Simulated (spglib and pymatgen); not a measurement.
## Ba2SmSbO6: a form to analyse

An unreduced description of a crystal follows.

```
Ba2SmSbO6
1.0
    4.31166     4.31166     8.62332
   -4.31166     0.00000    -4.31166
   -4.31166     0.00000     4.31166
Ba O Sb Sm
2 6 1 1
Direct
  0.93121   0.35165   0.69391
  0.93121   0.85165   0.19391
  0.96329   0.89977   0.67787
  0.43121   0.36769   0.20995
  0.43121   0.36769   0.67787
  0.43121   0.83561   0.67787
  0.43121   0.83561   0.20995
  0.89913   0.30353   0.20995
  0.43121   0.60165   0.44391
  0.43121   0.10165   0.94391
```

**Question.** Find the space group, the conventional cell and the occupied Wyckoff positions.

**Answer.** Cubic, point group m-3m, Pearson symbol cF40; the primitive cell holds 10 atoms. Sites, in one of the equivalent choices of origin:

Space group Fm-3m (No. 225); a = 8.6233 Å, b = 8.6233 Å, c = 8.6233 Å, α = 90.00°, β = 90.00°, γ = 90.00°

```csv
atom,site,symmetry,x,y,z
Ba,8c,-43m,0.2500,0.2500,0.2500
Sm,4a,m-3m,0.0000,0.0000,0.0000
Sb,4b,m-3m,0.5000,0.5000,0.5000
O,24e,4m.m,0.0000,0.0000,0.2660
```

The structure is the DFT-relaxed one (GGA, GGA+U or r2SCAN) of Materials Project entry mp-6037. (spglib and pymatgen; tolerance 0.01 Å.)
